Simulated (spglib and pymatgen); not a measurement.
**Br: one structure**

```cif
data_Br2
_chemical_formula_sum 'Br2'
_space_group_name_H-M_alt 'Immm'
_space_group_IT_number 71
_space_group_name_Hall '-I 2 2'
_cell_length_a 2.57354
_cell_length_b 3.43999
_cell_length_c 7.15598
_cell_angle_alpha 90.000
_cell_angle_beta 90.000
_cell_angle_gamma 90.000
loop_
_atom_site_label
_atom_site_type_symbol
_atom_site_symmetry_multiplicity
_atom_site_Wyckoff_symbol
_atom_site_fract_x
_atom_site_fract_y
_atom_site_fract_z
_atom_site_occupancy
Br1 Br 2 a 0.00000 0.00000 0.00000 1
```

Problem. List the strongest reflections for Cu Kα radiation (λ = 1.54184 Å).

Solution. Simulated powder pattern, Cu Kα, λ = 1.54184 Å (kinematic, ideal powder, no thermal factors, no anomalous dispersion; the 30 strongest lines at most, above 1 %, up to 2θ = 90°):

| 2θ (°) | I/Imax (%) | hkl |
|---|---|---|
| 24.89 | 73 | (002) |
| 28.80 | 100 | (011) |
| 37.13 | 50 | (101) |
| 43.94 | 31 | (110) |
| 46.32 | 26 | (013) |
| 51.05 | 9.7 | (004) |
| 51.15 | 39 | (112) |
| 52.29 | 18 | (103) |
| 53.26 | 8.6 | (020) |
| 59.64 | 12 | (022) |
| 66.70 | 17 | (121) |
| 69.59 | 15 | (114) |
| 71.38 | 7.1 | (015) |
| 73.61 | 3.3 | (200) |
| 76.10 | 6.0 | (105) |
| 76.89 | 5.8 | (024) |
| 77.89 | 11 | (123) |
| 79.09 | 5.4 | (202) |
| 80.54 | 2.6 | (006) |
| 80.88 | 10 | (211) |
| 85.83 | 4.5 | (031) |

Coordinates from mp-998864 of the Materials Project (computed, not measured). Worked out with spglib and pymatgen to 0.01 Å.
